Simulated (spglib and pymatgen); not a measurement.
Space group Pnma (No. 62); a = 14.8206 Å, b = 10.1285 Å, c = 9.3659 Å, α = β = γ = 90.00°

```json
[
 {"atom": "Rb", "site": "8d", "symmetry": "1", "x": "0.1726", "y": "0.0038", "z": "0.9408"},
 {"atom": "La", "site": "4c", "symmetry": ".m.", "x": "0.0052", "y": "0.2500", "z": "0.4220"},
 {"atom": "I", "site": "4c", "symmetry": ".m.", "x": "0.1809", "y": "0.2500", "z": "0.6257"},
 {"atom": "I", "site": "8d", "symmetry": "1", "x": "0.0749", "y": "0.5451", "z": "0.3310"},
 {"atom": "I", "site": "4c", "symmetry": ".m.", "x": "0.0082", "y": "0.2500", "z": "0.0718"},
 {"atom": "I", "site": "4c", "symmetry": ".m.", "x": "0.2939", "y": "0.2500", "z": "0.1590"}
]
```

Task: List the spots of the zero-order Laue zone for the beam along [1 -1 0].

Result: one of each Friedel pair, out to 0.42 1/Å (kinematic intensities, thin crystal, no double diffraction; above 0.5 % of the strongest):

| hkl | g (1/Å) | d (Å) | I (%) |
|---|---|---|---|
| 002 | 0.214 | 4.683 | 20 |
| 220 | 0.239 | 4.181 | 6.2 |
| 112 | 0.245 | 4.086 | 2.2 |
| 1 1 -2 | 0.245 | 4.086 | 2.2 |
| 221 | 0.262 | 3.818 | 45 |
| 2 2 -1 | 0.262 | 3.818 | 45 |
| 222 | 0.321 | 3.119 | 100 |
| 2 2 -2 | 0.321 | 3.119 | 100 |
| 113 | 0.342 | 2.925 | 3.5 |
| 1 1 -3 | 0.342 | 2.925 | 3.5 |
| 331 | 0.374 | 2.672 | 7.8 |
| 3 3 -1 | 0.374 | 2.672 | 7.8 |
| 223 | 0.400 | 2.502 | 4.7 |
| 2 2 -3 | 0.400 | 2.502 | 4.7 |
| 332 | 0.417 | 2.395 | 4.5 |
| 3 3 -2 | 0.417 | 2.395 | 4.5 |

Structure: Materials Project mp-1209667, relaxed with DFT. Analysis: spglib and pymatgen, 0.01 Å.
